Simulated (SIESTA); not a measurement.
A self-consistent single point of Y (P-3m1, 2 atoms in the cell) with SIESTA.

Level of theory: GGA PBE, numerical atomic orbitals DZP, PseudoDojo PBE standard norm-conserving potentials (rewritten from UPF to PSML) run with SIESTA.

```yaml
crystal:
  lattice:
    - [1.81953, -3.15151, 0.00000]
    - [1.81953, 3.15151, 0.00000]
    - [0.00000, 0.00000, 5.71281]
  atoms:
    - { symbol: Y, position: [0.33333, 0.66667, 0.25875] }
    - { symbol: Y, position: [0.66667, 0.33333, 0.75000] }
```

Reference input (self-consistent single point, DFT, GGA PBE, numerical atomic orbitals DZP, PseudoDojo PBE standard norm-conserving potentials (rewritten from UPF to PSML)): XC.functional = GGA; XC.authors = PBE; potentials = PseudoDojo PBE standard; PAO.BasisSize = DZP; PAO.EnergyShift = 0.01 Ry; MeshCutoff = 300 Ry; kgrid.MonkhorstPack = 10 10 6; OccupationFunction = MP; OccupationMPOrder = 0; ElectronicTemperature = 0.1 eV; MaxSCFIterations = 150; SCF.Mixer.Method = Broyden. This run's input differs from it in these lines:

```diff
@@ -27,5 +27,5 @@
 %block kgrid.MonkhorstPack
-   10   0   0  0.0
-    0  10   0  0.0
-    0   0   6  0.0
+   25   0   0  0.0
+    0  25   0  0.0
+    0   0  14  0.0
 %endblock kgrid.MonkhorstPack
@@ -33,3 +33,3 @@
 OccupationMPOrder            0
-ElectronicTemperature        0.1 eV
+ElectronicTemperature        0.02 eV
```

Output (repeated stretches shortened):

```
        iscf     Eharris(eV)        E_KS(eV)     FreeEng(eV)     dDmax    Ef(eV) dHmax(eV)
   scf:    1    -2213.009131    -2218.828892    -2218.829698  1.709128 -4.212071  2.570689
   scf:    2    -2218.986869    -2218.909007    -2218.909824  0.025779 -4.255567  2.194769
   scf:    3    -2219.258322    -2219.118843    -2219.119663  0.139136 -4.514238  0.083825
   scf:    4    -2219.121632    -2219.120572    -2219.121407  0.001514 -4.516871  0.025988
   scf:    5    -2219.120867    -2219.120791    -2219.121635  0.001340 -4.518909  0.005097
   [... 13 lines left out ...]
   scf:   19    -2219.120859    -2219.120859    -2219.121707  0.000013 -4.518788  0.000323
   scf:   20    -2219.120859    -2219.120859    -2219.121707  0.000011 -4.518799  0.000294
   scf:   21    -2219.120859    -2219.120859    -2219.121707  0.000010 -4.518809  0.000268
   scf:   22    -2219.120859    -2219.120859    -2219.121707  0.000009 -4.518818  0.000244
SCF Convergence by DM+H criterion
max |DM_out - DM_in|         :     0.0000091929
max |H_out - H_in|      (eV) :     0.0002435580
SCF cycle converged after 22 iterations

Using DM_out to compute the final energy and forces

siesta: E_KS(eV) =            -2219.1209

siesta: E_KS - E_eggbox =     -2219.1209

siesta: Atomic forces (eV/Ang):
     1    0.000000   -0.000006   -0.163977
     2   -0.000000    0.000005    0.163616
   Tot   -0.000000   -0.000001   -0.000361
   Max    0.163977
   Res    0.094568    sqrt( Sum f_i^2 / 3N )
   Max    0.163977    constrained

Stress tensor Voigt[x,y,z,yz,xz,xy] (kbar):        8.86        8.86       13.96       -0.00        0.00       -0.00
(Free)E + p*V (eV/cell)    -2219.5535
Target enthalpy (eV/cell)    -2219.1217

siesta: Program's energy decomposition (eV):
siesta: FreeEng =     -2219.121707

   [... lines left out ...]
siesta:     0.005531   -0.000000    0.000000
siesta:    -0.000000    0.005528   -0.000000
siesta:     0.000000   -0.000000    0.008711

siesta: Cell volume =         65.517376 Ang**3

siesta: Pressure (static):
siesta:                Solid            Molecule  Units
siesta:          -0.00007177         -0.00009724  Ry/Bohr**3
siesta:          -0.00658985         -0.00892851  eV/Ang**3
siesta:         -10.55810705        -14.30504547  kBar
```

The run converged in 22 iterations. Against the reference run the free energy goes up by 6.2 meV/atom, the pressure moves little (-1.09 to -1.06 GPa) and the largest force hardly changes (0.167 to 0.164 eV/Å).

The starting cell has typed, rounded lattice constants, without a prior relaxation at this level. Its lattice was rescaled by up to half a per cent. One atom was moved a little off its site on purpose. Values carry the incompleteness of an atom-centred basis.

Cost on one core of a shared machine: roughly 5 min.
